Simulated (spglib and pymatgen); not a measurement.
## Sr₆In₂NF in Fm-3m

Space group Fm-3m (No. 225); a = b = c = 10.6500 Å, α = β = γ = 90.00°

```json
[
 {"atom": "Sr", "site": "24e", "symmetry": "4m.m", "x": "0.0000", "y": "0.0000", "z": "0.2405"},
 {"atom": "In", "site": "8c", "symmetry": "-43m", "x": "0.2500", "y": "0.2500", "z": "0.2500"},
 {"atom": "N", "site": "4a", "symmetry": "m-3m", "x": "0.0000", "y": "0.0000", "z": "0.0000"},
 {"atom": "F", "site": "4b", "symmetry": "m-3m", "x": "0.5000", "y": "0.5000", "z": "0.5000"}
]
```

Task: How many optical modes are there at Γ, of which symmetry, and which show in IR and Raman spectra?

Result: Point group m-3m, 10 atoms in the primitive cell, 30 modes. Γ = A1g + Eg + T1g + 2T2g + 5T1u + T2u. Acoustic: T1u. IR active: 4T1u. Raman active: A1g + Eg + 2T2g. Silent: T1g + T2u. (Labels as in phonopy's character tables, standard setting.)

Coordinates from mp-989402 of the Materials Project (computed, not measured). (spglib and pymatgen; tolerance 0.01 Å.)
